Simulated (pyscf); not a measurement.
Structures and frequencies: ωB97X-D3(BJ)/def2-SVP in PySCF.

SMILES: C[N](C)[AlH][OH]
```xyz
13

C     -1.3212    -0.2132    -1.9323
N     -0.0746     0.3546    -1.4649
C      1.0559    -0.5335    -1.6418
Al     0.0785     1.9756    -0.7426
O     -1.2705     2.9983    -0.5531
H     -1.2881    -0.4560    -3.0135
H     -1.5783    -1.1492    -1.3965
H     -2.1528     0.4937    -1.7783
H      1.9827    -0.0633    -1.2737
H      1.2153    -0.7936    -2.7076
H      0.9243    -1.4863    -1.0906
H      1.4821     2.4985    -0.2591
H     -2.1892     2.8671    -0.7882
```

Question: What is the homolytic dissociation enthalpy (298 K, ωB97M-D3(BJ)/def2-TZVP) of the Al–N bond of H₃C–N(CH₃)–AlH–OH, to H₃C–N•–CH₃ + [HO–AlH]•?

Answer: Al–N to H₃C–N•–CH₃ + [HO–AlH]•: 93.9 kcal/mol. The 7 functionals that were run give +85.1 (PBE) to +94.6 kcal/mol (M06-2X). The radicals are drawn with the spin at the cut bond; how far it spreads was not checked. H₃C–N•–CH₃ lies 10.2 kcal/mol over its isomer H₃C–CH•–NH₂, and others may lie lower still (electronic energy, ωB97M-D3(BJ)). Other isomers of [HO–AlH]• were not searched in full and may lie lower.
